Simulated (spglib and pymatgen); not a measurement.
**Dy$_{6}$GaNi$_{2}$ in Immm**

Space group Immm (No. 71); a = 9.216 Å, b = 9.594 Å, c = 9.863 Å, α = β = γ = 90.00°

| atom | site | symmetry | x | y | z |
|---|---|---|---|---|---|
| Dy | 8l | m.. | 0.0000 | 0.3039 | 0.2666 |
| Dy | 8m | .m. | 0.1930 | 0.0000 | 0.3276 |
| Dy | 8n | ..m | 0.2134 | 0.1793 | 0.0000 |
| Ga | 2b | mmm | 0.5000 | 0.0000 | 0.0000 |
| Ga | 2d | mmm | 0.0000 | 0.5000 | 0.0000 |
| Ni | 4h | m2m | 0.0000 | 0.1494 | 0.5000 |
| Ni | 4i | mm2 | 0.0000 | 0.0000 | 0.1223 |

How many optical modes are there at Γ, of which symmetry, and which show in IR and Raman spectra?

Point group mmm, 18 atoms in the primitive cell, 54 modes. Γ = 8Ag + 5B1g + 5B2g + 6B3g + 3Au + 9B1u + 9B2u + 9B3u. Acoustic: B1u + B2u + B3u. IR active: 8B1u + 8B2u + 8B3u. Raman active: 8Ag + 5B1g + 5B2g + 6B3g. Silent: 3Au. (Labels as in phonopy's character tables, standard setting.)

Coordinates from mp-1189487 of the Materials Project (computed, not measured). Analysis: spglib and pymatgen, 0.01 Å.
